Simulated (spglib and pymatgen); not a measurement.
Space group R3m, hexagonal axes (No. 160); a = b = 8.1651 Å, c = 10.2593 Å, α = β = 90.00°, γ = 120.00°

| atom | site | symmetry | x | y | z |
|---|---|---|---|---|---|
| V | 3a | 3m | 0.0000 | 0.0000 | 0.0031 |
| Cu | 9b | .m | 0.3271 | 0.1636 | 0.1687 |
| Te | 9b | .m | 0.0079 | 0.5040 | 0.2529 |
| Se | 3a | 3m | 0.0000 | 0.0000 | 0.2320 |

All Se atoms are moved by 0.15 Å along [001], the rest is kept.

Question: What space group results, and how do the sites split?

Answer: Trigonal, point group 3m (order 6, from 6), Pearson symbol hR8. (No energy is implied.) Sites in one of the equivalent settings:

Space group R3m, hexagonal axes (No. 160); a = b = 8.165 Å, c = 10.259 Å, α = β = 90.00°, γ = 120.00°

| atom | site | symmetry | x | y | z |
|---|---|---|---|---|---|
| V | 3a | 3m | 0.0000 | 0.0000 | 0.0031 |
| Cu | 9b | .m | 0.3271 | 0.1636 | 0.1687 |
| Te | 9b | .m | 0.0079 | 0.5040 | 0.2529 |
| Se | 3a | 3m | 0.0000 | 0.0000 | 0.2466 |

The structure is the DFT-relaxed one (GGA, GGA+U or r2SCAN) of Materials Project entry mp-1216358. (spglib and pymatgen; tolerance 0.01 Å.)
